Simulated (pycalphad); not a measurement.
Source of the numbers: pycalphad with the COST 507 light-alloy database (1999); pressure 1 atm. The data set is of 1999 and partly superseded. Diffusion is slow at the low end, where real alloys seldom reach equilibrium.

Molar enthalpy of Nb-8.125Ti (wt.%) in equilibrium (SER reference):

| T (°C) | H (kJ/mol) | phases |
|---|---|---|
| 2727 | 119.05 | LIQUID |
| 2577 | 112.68 | LIQUID |
| 2427 | 106.33 | LIQUID |
| 2377 | 104.25 | LIQUID |
| 2277 | 77.25 | BCC_A2 + LIQUID |
| 2227 | 71.01 | BCC_A2 |
| 2177 | 69.05 | BCC_A2 |
| 2127 | 67.12 | BCC_A2 |
| 1977 | 61.46 | BCC_A2 |
| 1827 | 56.01 | BCC_A2 |
| 1677 | 50.77 | BCC_A2 |
| 1527 | 45.73 | BCC_A2 |
| 1377 | 40.88 | BCC_A2 |
| 1227 | 36.20 | BCC_A2 |
| 1077 | 31.66 | BCC_A2 |
| 927 | 27.26 | BCC_A2 |
| 777 | 22.96 | BCC_A2 |
| 627 | 18.77 | BCC_A2 |
| 477 | 14.27 | BCC_A2 + HCP_A3 |
| 327 | 8.39 | BCC_A2 + HCP_A3 |

Cooling from 2377 °C to 2227 °C, across the freezing range, releases 33.2 kJ/mol, or 385 J/g. The slope is 42 J/(mol K) in the liquid and 39 J/(mol K) just below the solidus, where it includes any heat of precipitation. Liquidus 2339 °C, solidus 2260 °C. Changes were sought between steps of 50 K, so a narrower field can be missed.

BCC_A2 is bcc; HCP_A3 is hcp.
